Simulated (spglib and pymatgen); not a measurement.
# CsHS2O7 structure problem

CsHS2O7: triclinic, a = 5.5248 Å, b = 8.2110 Å, c = 8.8984 Å, α = 94.37°, β = 101.95°, γ = 105.79°.

Problem. Give the spacings of the planes (1 1 -1) and (3 2 -1) and the angle between them.

Solution. d(1 1 -1) = 3.861 Å, d(3 2 -1) = 1.469 Å, angle between normals 18.1°; both lie in the zone [1 -2 -1].

Problem. Compute d for (010) and (031) and their interplanar angle.

Solution. d(010) = 7.822 Å, d(031) = 2.404 Å, angle between normals 16.0°; both lie in the zone [100].

Problem. Compute d for (-2 3 2) and (-1 0 1) and their interplanar angle.

Solution. d(-2 3 2) = 2.018 Å, d(-1 0 1) = 4.982 Å, angle between normals 49.3°; both lie in the zone [101].

Structure: Materials Project mp-1190463, relaxed with DFT. (spglib and pymatgen; tolerance 0.01 Å.)
